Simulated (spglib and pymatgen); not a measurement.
Film: Sr2GaSbO6, I4/m (No. 87), a = b = 5.5946 Å, c = 8.1060 Å, α = β = γ = 90.00°.

Substrate: Cu, Fm-3m (No. 225), a = b = c = 3.5774 Å, α = β = γ = 90.00°; face (001).

### Question
How well do low-index faces of Sr2GaSbO6 match Cu (001)? Give a small common cell within about 3 % in length and 1 % in angle.

### Answer
Several could match; the one computed here: lattice matching after Zur and McGill, cells up to 250 Å², about 3 % in length and 1 % in angle, strain as put on the film; geometry alone, chemistry at the interface ignored.

```json
[
 {"film face": "(001)", "film meshes": "1", "substrate meshes": "5", "area (Å²)": "32.0", "side 1 (Å)": "5.66", "side 2 (Å)": "5.66", "angle (°)": "90.0", "strain 1 (%)": "+1.1", "strain 2 (%)": "+1.1"},
 {"film face": "(100)", "film meshes": "5", "substrate meshes": "35", "area (Å²)": "224.0", "side 1 (Å)": "5.66", "side 2 (Å)": "39.59", "angle (°)": "90.0", "strain 1 (%)": "+1.1", "strain 2 (%)": "-2.3"},
 {"film face": "(110)", "film meshes": "2", "substrate meshes": "10", "area (Å²)": "64.0", "side 1 (Å)": "8.00", "side 2 (Å)": "8.00", "angle (°)": "90.0", "strain 1 (%)": "+1.1", "strain 2 (%)": "-1.3"},
 {"film face": "(101)", "film meshes": "5", "substrate meshes": "21", "area (Å²)": "134.4", "side 1 (Å)": "5.66", "side 2 (Å)": "23.86", "angle (°)": "84.6", "strain 1 (%)": "-0.1", "strain 2 (%)": "-2.4"}
]
```

Cu: Structure: Materials Project mp-30, relaxed with DFT.

Structure: Materials Project mp-6304, relaxed with DFT. Worked out with spglib and pymatgen to 0.01 Å.
